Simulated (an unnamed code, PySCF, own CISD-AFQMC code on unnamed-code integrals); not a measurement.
C2H4NO, SMILES `C[N+]C=O` (triplet; the order of the spin states depends on the level; C–N–C–O torsion 0°) (charge 1, multiplicity 3). This triplet lies 0.24 eV below the relaxed singlet at the level B3LYP-D3(BJ)/def2-TZVP (PySCF); other levels give the other order.

Cartesian coordinates (Å):
```xyz
8

C      1.1089     0.1054     0.0769
N     -0.0733    -0.3371    -0.4994
C     -1.4691    -0.2000    -0.1922
O     -1.6677     0.4468     0.7905
H      1.1996    -0.2804     1.1078
H      1.9488    -0.2581    -0.5292
H      1.1268     1.2091     0.1137
H     -2.1739    -0.6857    -0.8679
```
Charge +1, spin multiplicity 3.

Frozen-core correlation energies in cc-pVDZ at a geometry from B3LYP-D3(BJ)/def2-TZVP, on an HF energy of -207.03056 Ha (<S^2> = 2.23). Wave-function levels are from the unnamed code, the walk from an own CISD-AFQMC code on the unnamed code integrals (time step 0.005/Ha, trial state from CCSD amplitudes, largest double 0.08).

```json
[
 {"level": "MP2", "correlation energy (mHa)": "-526.5"},
 {"level": "CCSD", "correlation energy (mHa)": "-587.6"},
 {"level": "CCSD(T)", "correlation energy (mHa)": "-607.9"}
]
```

Task: What correlation energy does phaseless AFQMC give, and where does it lie among these levels?

Result: -610.7 ± 0.4 mHa (one standard error). AFQMC minus each level: MP2 -84.2 mHa, CCSD -23.2 mHa, CCSD(T) -2.8 mHa. The trial state is poor here (a large double or spin contamination), so the constraint can bias the walk beyond its error bar.
